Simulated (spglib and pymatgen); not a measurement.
```yaml
crystal:
  lattice:
    - [5.04594, 0.00000, 0.00000]
    - [0.00000, 4.73260, 0.00000]
    - [0.00000, 0.00000, 5.71767]
  atoms:
    - { symbol: Nb, position: [0.50000, 0.00000, 0.68650] }
    - { symbol: Nb, position: [0.50000, 0.50000, 0.18650] }
    - { symbol: Fe, position: [0.00000, 0.00000, 0.33320] }
    - { symbol: Fe, position: [0.00000, 0.50000, 0.83320] }
    - { symbol: O, position: [0.17860, 0.22450, 0.60810] }
    - { symbol: O, position: [0.82140, 0.77550, 0.60810] }
    - { symbol: O, position: [0.82140, 0.72450, 0.10810] }
    - { symbol: O, position: [0.17860, 0.27550, 0.10810] }
    - { symbol: O, position: [0.66880, 0.27230, 0.88210] }
    - { symbol: O, position: [0.33120, 0.72770, 0.88210] }
    - { symbol: O, position: [0.33120, 0.77230, 0.38210] }
    - { symbol: O, position: [0.66880, 0.22770, 0.38210] }
```

### Question
Reduce this cell to its standard setting and name the space group.

### Answer
Orthorhombic, point group mm2, Pearson symbol oP12; the primitive cell holds 12 atoms. Sites, in one of the equivalent choices of origin:

Space group Pnc2 (No. 30); a = 5.046 Å, b = 4.733 Å, c = 5.718 Å, α = β = γ = 90.00°

```csv
atom,site,symmetry,x,y,z
Nb,2b,..2,0.5000,0.5000,0.1865
Fe,2a,..2,0.0000,0.0000,0.3332
O,4c,1,0.1786,0.2755,0.1081
O,4c,1,0.6688,0.2277,0.3821
```

The structure is the DFT-relaxed one (GGA, GGA+U or r2SCAN) of Materials Project entry mp-1220416. (spglib and pymatgen; tolerance 0.01 Å.)
